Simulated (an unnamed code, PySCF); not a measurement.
This singlet lies 1.08 eV below the relaxed triplet at the level frozen-core CCSD(T)/cc-pVTZ // B3LYP-D3(BJ)/def2-TZVP (unnamed code).

B3LYP has the VWN-RPA correlation part, as in Gaussian. 

Z-matrix (Å, degrees):
```
C
H 1 1.0889
H 1 1.0946 2 109.39
H 1 1.0946 2 109.38 3 116.23
Ge 1 2.0072 2 112.57 4 121.88
H 5 1.6055 1 93.04 2 180.00
```
Charge 0, multiplicity 1.

Task: What is the computed dipole moment, HOMO, HOMO–LUMO gap, LUMO and total energy (PySCF with B3LYP-D3(BJ)/def2-TZVP)?

Result: 
| Quantity | Result |
|---|---|
| dipole moment | 0.64 D |
| HOMO | -6.25 eV |
| HOMO–LUMO gap | 3.43 eV |
| LUMO | -2.82 eV |
| total energy | -2117.5442 Ha |
